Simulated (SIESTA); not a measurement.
## SIESTA run on Y₃GaC (P1, 5 atoms in the cell): self-consistent single point

Method: GGA PBEsol, numerical atomic orbitals DZP, PseudoDojo PBEsol standard norm-conserving potentials (rewritten from UPF to PSML) run with SIESTA.

The input file:

```
# files in the folder: Y.psml Ga.psml C.psml (PseudoDojo PBEsol standard)
SystemName  Y3GaC
SystemLabel Y3GaC

NumberOfAtoms                5
NumberOfSpecies              3
%block ChemicalSpeciesLabel
  1 39 Y
  2 31 Ga
  3 6 C
%endblock ChemicalSpeciesLabel
LatticeConstant              4.854290 Ang
%block LatticeVectors
     1.000000000    0.000000000    0.000000000
     0.000000000    1.000000000    0.000000000
     0.000000000    0.000000000    1.000000000
%endblock LatticeVectors
AtomicCoordinatesFormat      ScaledCartesian
%block AtomicCoordinatesAndAtomicSpecies
     0.502735000    0.004901000    0.497901000  1
    -0.012068000    0.486948000    0.482955000  1
     0.490180000    0.511189000   -0.005683000  1
     0.007185000   -0.011124000    0.010364000  2
     0.511968000    0.508086000    0.514463000  3
%endblock AtomicCoordinatesAndAtomicSpecies

XC.functional                GGA
XC.authors                   PBEsol
PAO.BasisSize                DZP
PAO.EnergyShift              0.005 Ry
MeshCutoff                   350 Ry
%block kgrid.MonkhorstPack
    4   0   0  0.0
    0   4   0  0.0
    0   0   4  0.0
%endblock kgrid.MonkhorstPack
OccupationFunction           FD
ElectronicTemperature        1160.45 K

MaxSCFIterations             150
SCF.Mixer.Method             Broyden
SCF.Mixer.Weight             0.2
SCF.Mixer.History            6
SCF.DM.Tolerance             1.0E-05
Diag.ParallelOverK           true
WriteForces                  true
Charge.Mulliken              end
```

Output, abridged:

```
reinit: Reading from file input.fdf

reinit: System Name: Y3GaC
reinit: System Label: Y3GaC

coor:   Atomic-coordinates input format  =     Cartesian coordinates
coor:                                          (in units of alat)

siesta: Atomic coordinates (Bohr) and species
siesta:      4.61173   0.04496   4.56738  1        1
siesta:     -0.11070   4.46691   4.43028  1        2
siesta:      4.49656   4.68928  -0.05213  1        3
siesta:      0.06591  -0.10204   0.09507  2        4
siesta:      4.69643   4.66081   4.71931  3        5

siesta: System type = bulk

initatomlists: Number of atoms, orbitals, and projectors:      5    88    80

siesta: ******************** Simulation parameters ****************************
redata: Spin configuration                          = none
redata: Time-Reversal Symmetry                      = T
redata: Number of Atomic Species                    =        3
redata: Mesh Cutoff                                 =   350.0000 Ry
redata: Net charge of the system                    =     0.0000 |e|
redata: Min. number of SCF Iter                     =        0
redata: Max. number of SCF Iter                     =      150
redata: SCF convergence failure will abort job
redata: SCF mix quantity                            = Hamiltonian
redata: Mix DM or H after convergence               =   F
redata: Recompute H after scf cycle                 =   F
redata: Mix DM in first SCF step                    =   T
redata: No kicks to SCF
redata: DM Mixing Weight for Kicks                  =     0.5000
redata: Require Harris convergence for SCF          =   F
redata: Harris energy tolerance for SCF             =     0.000100 eV
redata: Require DM convergence for SCF              =   T
redata: DM tolerance for SCF                        =     0.000010
redata: Require EDM convergence for SCF             =   F
redata: EDM tolerance for SCF                       =     0.001000 eV
   [... lines left out ...]
diag: Parallel distribution                         =     1 x     1
diag: Used triangular part                          = Lower
diag: Absolute tolerance                            =  0.100E-15
diag: Orthogonalization factor                      =  0.100E-05
diag: Memory factor                                 =  1.0000

superc: Internal auxiliary supercell:     5 x     5 x     5  =     125
superc: Number of atoms, orbitals, and projectors:    625  11000  10000

                        Single-point calculation

superc: Internal auxiliary supercell:     5 x     5 x     5  =     125
superc: Number of atoms, orbitals, and projectors:    625  11000  10000

outcell: Unit cell vectors (Ang):
        4.854290    0.000000    0.000000
        0.000000    4.854290    0.000000
        0.000000    0.000000    4.854290

outcell: Cell vector modules (Ang)   :    4.854290    4.854290    4.854290
outcell: Cell angles (23,13,12) (deg):     90.0000     90.0000     90.0000
outcell: Cell volume (Ang**3)        :    114.3871
new_DM -- step:     1
Initializing Density Matrix...

Attempting to read DM from file... Failed...
DM filled with atomic data:

InitMesh: MESH = 60 x 60 x 60 = 216000
InitMesh: Mesh cutoff (required, used) =   350.000   422.234 Ry

stepf: Fermi-Dirac step function
        iscf     Eharris(eV)        E_KS(eV)     FreeEng(eV)     dDmax    Ef(eV) dHmax(eV)
   scf:    1    -5517.432395    -5560.650590    -5560.730914  1.547211 -5.747265 16.367955
   scf:    2    -5575.300389    -5570.337656    -5570.391810  0.171815 -5.840546  3.275143
   scf:    3    -5571.002672    -5570.889329    -5570.945805  0.142629 -5.891965  0.811262
   scf:    4    -5570.909134    -5570.918676    -5570.983459  0.054807 -5.947192  0.736669
   scf:    5    -5570.806988    -5570.902321    -5570.964873  0.076669 -5.969205  0.999439
   scf:    6    -5570.940919    -5570.940498    -5571.003651  0.034429 -5.971900  0.115814
   [... 4 lines left out ...]
   scf:   11    -5570.941131    -5570.941132    -5571.004185  0.000082 -5.971786  0.000428
   scf:   12    -5570.941130    -5570.941131    -5571.004185  0.000027 -5.971783  0.000353
   scf:   13    -5570.941130    -5570.941130    -5571.004185  0.000017 -5.971782  0.000289
   scf:   14    -5570.941130    -5570.941130    -5571.004185  0.000013 -5.971781  0.000229
   scf:   15    -5570.941130    -5570.941130    -5571.004185  0.000010 -5.971781  0.000179
SCF Convergence by DM+H criterion
max |DM_out - DM_in|         :     0.0000097519
max |H_out - H_in|      (eV) :     0.0001794628
SCF cycle converged after 15 iterations

Using DM_out to compute the final energy and forces

siesta: E_KS(eV) =            -5570.9411

siesta: E_KS - E_eggbox =     -5570.9411

siesta: Atomic forces (eV/Ang):
     1   -0.158233   -0.213970    0.068420
     2    0.764004    0.305098    0.278129
     3    0.019156   -0.037096    0.272407
     4   -0.078898    0.106941   -0.062124
     5   -0.542566   -0.159624   -0.557928
   Tot    0.003464    0.001348   -0.001096
   Max    0.764004
   Res    0.322310    sqrt( Sum f_i^2 / 3N )
   Max    0.764004    constrained

Stress tensor Voigt[x,y,z,yz,xz,xy] (kbar):       13.43       15.36       13.41        0.73        0.83        0.05
(Free)E + p*V (eV/cell)    -5572.0085
Target enthalpy (eV/cell)    -5571.0042

siesta: Program's energy decomposition (eV):
siesta: Ebs     =     -1132.512047
siesta: Eions   =      7701.538543
siesta: Ena     =      1306.356903
siesta: Ekin    =      2743.918556
siesta: Enl     =      -689.358776
siesta: Eso     =         0.000000
siesta: Edftu   =         0.000000
siesta: DEna    =        33.230326
siesta: DUscf   =         1.770359
siesta: DUext   =         0.000000
siesta: Ex      =     -1172.682019
siesta: Ec      =       -92.637936
siesta: Exc     =     -1265.319955
siesta: Eharris =     -5570.941130
siesta: Etot    =     -5570.941130
siesta: FreeEng =     -5571.004185

siesta: Atomic forces (eV/Ang):
siesta:      1   -0.158233   -0.213970    0.068420
siesta:      2    0.764004    0.305098    0.278129
siesta:      3    0.019156   -0.037096    0.272407
siesta:      4   -0.078898    0.106941   -0.062124
siesta:      5   -0.542566   -0.159624   -0.557928
siesta: ----------------------------------------
siesta:    Tot    0.003464    0.001348   -0.001096

siesta: Stress tensor (static) (eV/Ang**3):
siesta:     0.008381    0.000031    0.000518
siesta:     0.000031    0.009587    0.000458
siesta:     0.000518    0.000458    0.008372

siesta: Cell volume =        114.387127 Ang**3

siesta: Pressure (static):
   [... lines left out ...]
siesta:         -14.06703505         -4.24420469  kBar
   [... lines left out ...]

              0.007  -0.081  -0.028
   2 10.489   1.870   0.203   0.276   1.933   1.935   1.930   0.240   0.242
              0.144   0.324   0.508   0.251   0.319   0.412  -0.002  -0.073

              0.006   0.002  -0.032
   3 10.478   1.870   0.201   0.278   1.934   1.931   1.933   0.241   0.142
              0.237   0.514   0.325   0.491   0.312   0.169  -0.077  -0.002

             -0.051   0.004   0.024

Species: Ga
Atom  Qatom  Qorb
               4s      4s      4py     4pz     4px     4py     4pz     4px
               3dxy    3dyz    3dz2    3dxz    3dx2-y2 4dxy    4dyz    4dz2
               4dxz    4dx2-y2
   4 13.625   1.202   0.132   0.517   0.530   0.520   0.154   0.144   0.149
              1.999   2.000   2.006   1.999   2.006   0.058   0.060   0.045

              0.059   0.043

Species: C
Atom  Qatom  Qorb
               2s      2s      2py     2pz     2px     2py     2pz     2px
               3Pdxy   3Pdyz   3Pdz2   3Pdxz   3Pdx2-y2
   5  4.946   1.741  -0.133   1.136   1.123   1.116  -0.042  -0.035  -0.032
              0.013   0.013   0.017   0.012   0.017

mulliken: Qtot =       50.000

Mulliken Atomic Populations:
Atom #   charge [q] valence [e]  Species
     1     0.539051   10.460949  Y
     2     0.510851   10.489149  Y
     3     0.521528   10.478472  Y
     4    -0.625150   13.625150  Ga
     5    -0.946281    4.946281  C
 Total    -0.000000
```

The run converged in 15 iterations.

The starting cell comes from a database of computed structures (which also holds hypothetical and non-ambient phases and stackings), without a prior relaxation at this level. Its atoms were displaced at random from the sites of space group no. 221. Values carry the incompleteness of an atom-centred basis.

Cost on one core of a shared machine: roughly 90 s.
